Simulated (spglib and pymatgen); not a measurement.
```
CELL_PARAMETERS angstrom
      2.90166    -5.69280     0.00000
      2.90166     5.69280     0.00000
      0.00000     0.00000     7.74843
ATOMIC_POSITIONS crystal
  Ba 0.84235 0.15765 0.55959
  Ba 0.15765 0.84235 0.44041
  Ba 0.65765 0.34235 0.05959
  Ba 0.34235 0.65765 0.94041
  Mn 0.54959 0.45041 0.63453
  Mn 0.45041 0.54959 0.36547
  Mn 0.95041 0.04959 0.13453
  Mn 0.04959 0.95041 0.86547
  N  0.89014 0.10986 0.91514
  N  0.10986 0.89014 0.08486
  N  0.60986 0.39014 0.41514
  N  0.39014 0.60986 0.58486
  N  0.33633 0.16367 0.75000
  N  0.66367 0.83633 0.25000
  N  0.16367 0.33633 0.25000
  N  0.83633 0.66367 0.75000
```

### Question
Convert this structure to an XYZ file.

### Answer

```xyz
16
Lattice="2.9017 -5.6928 0.0000 2.9017 5.6928 0.0000 0.0000 0.0000 7.7484" Properties=species:S:1:pos:R:3 pbc="T T T"
Ba     2.9017    -3.8979     4.3359
Ba     2.9017     3.8979     3.4125
Ba     2.9017    -1.7949     0.4617
Ba     2.9017     1.7949     7.2867
Mn     2.9017    -0.5646     4.9166
Mn     2.9017     0.5646     2.8318
Mn     2.9017    -5.1282     1.0424
Mn     2.9017     5.1282     6.7060
N      2.9017    -4.4420     7.0909
N      2.9017     4.4420     0.6575
N      2.9017    -1.2508     3.2167
N      2.9017     1.2508     4.5317
N      1.4508    -0.9829     5.8113
N      4.3525     0.9829     1.9371
N      1.4508     0.9829     1.9371
N      4.3525    -0.9829     5.8113
```

The structure is the DFT-relaxed one (GGA, GGA+U or r2SCAN) of Materials Project entry mp-1029775. Analysis: spglib and pymatgen, 0.01 Å.
